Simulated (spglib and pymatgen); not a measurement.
**CsFeCl4 structure problem**

```cif
data_Cl16Cs4Fe4
_chemical_formula_sum 'Cs4 Fe4 Cl16'
_space_group_name_H-M_alt 'Pnma'
_space_group_IT_number 62
_space_group_name_Hall '-P 2ac 2n'
_cell_length_a 11.74458
_cell_length_b 7.13978
_cell_length_c 9.49628
_cell_angle_alpha 90.000
_cell_angle_beta 90.000
_cell_angle_gamma 90.000
loop_
_atom_site_label
_atom_site_type_symbol
_atom_site_symmetry_multiplicity
_atom_site_Wyckoff_symbol
_atom_site_fract_x
_atom_site_fract_y
_atom_site_fract_z
_atom_site_occupancy
Cs1 Cs 4 c 0.18071 0.25000 0.16459 1
Fe1 Fe 4 c 0.06938 0.25000 0.69504 1
Cl1 Cl 8 d 0.08451 0.00168 0.83144 1
Cl2 Cl 4 c 0.09701 0.75000 0.40856 1
Cl3 Cl 4 c 0.21274 0.25000 0.54742 1
```

Problem. Compute the powder pattern for Cu Kα1 radiation (λ = 1.54056 Å).

Solution. Simulated powder pattern, Cu Kα1, λ = 1.54056 Å (kinematic, ideal powder, no thermal factors, no anomalous dispersion; the 30 strongest lines at most, above 1 %, up to 2θ = 90°):

```csv
2θ (°),d (Å),I/Imax (%),hkl
17.26,5.133,18,(111)
18.67,4.748,32,(002)
19.56,4.535,93,(210)
20.16,4.402,40,(102)
21.70,4.093,100,(211)
23.73,3.747,96,(112)
24.92,3.570,57,(020)
27.17,3.280,36,(212)
27.73,3.214,15,(121)
29.25,3.050,22,(220)
29.55,3.021,22,(302)
30.76,2.904,46,(221)
31.82,2.810,50,(113)
31.88,2.805,66,(401)
32.15,2.782,49,(312)
32.26,2.773,75,(122)
32.96,2.715,23,(410)
36.47,2.461,27,(303)
38.66,2.327,23,(313)+(104)
40.88,2.206,28,(421)+(230)
42.02,2.148,17,(231)
43.18,2.094,19,(132)
44.68,2.026,29,(323)
46.55,1.949,22,(124)
48.67,1.869,15,(332)
49.17,1.852,26,(611)
51.13,1.785,22,(040)
51.76,1.765,15,(324)
55.01,1.668,33,(523)
61.53,1.506,18,(441)
```

Coordinates from mp-27570 of the Materials Project (computed, not measured). Worked out with spglib and pymatgen to 0.01 Å.
